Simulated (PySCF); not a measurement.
Gas-phase reaction: 3 (CH3)3SiH ⇌ 3 H2CSiH2 + 5 H2 + 2 C3H4 (allene)

Method: PySCF energies (xtb for GFN2) plus ideal-gas RRHO corrections (1 bar). † marks an energy on the PBE0/def2-TZVP geometry and frequencies; other levels use their own. MP2 freezes the core. 6-31G* has spherical d functions here. All species are closed-shell singlets. B3LYP is the form with VWN-RPA correlation. H2CSiH2: computed as isolated molecules; such fragments, hydroxides, amides, oligomers or adducts are transient or little studied in the gas. MP2 isn't extrapolated to the basis-set limit; its ΔH°(298 K) is 1449.2 kJ in def2-SVP and 1455.5 kJ in def2-TZVPP. The harmonic model lacks anharmonicity and excited electronic states, which grow with temperature; levels with a mode under 35 cm⁻¹ are left out. Internal rotation in (CH3)3SiH is treated as a harmonic vibration of one conformer, which makes the entropy rough.

```tsv
level	ΔE electronic, kJ	ΔH°(298 K), kJ	ΔS°(298 K), J/K	ΔG°(2000 K), kJ
B3LYP/6-31G*	1518	1355	876	-434
B3LYP/def2-TZVP†	1462	1303	878	-480
BLYP/def2-TZVP†	1328	1169	878	-615
GFN2-xTB	1376	1180	871	-620
HF/6-31G*	1657	1487	877	-306
M06-2X/def2-TZVP†	1576	1417	878	-366
MP2/def2-TZVPP†	1615	1455	878	-328
PBE/def2-SVP	1548	1391	882	-397
PBE0/def2-SVP†	1675	1516	878	-268
r2SCAN/def2-TZVP†	1583	1423	878	-360
ωB97M-V/def2-TZVP†	1603	1443	878	-340
```
ΔH° is lowest at BLYP/def2-TZVP† and highest at PBE0/def2-SVP†. No reference value is set beside these.
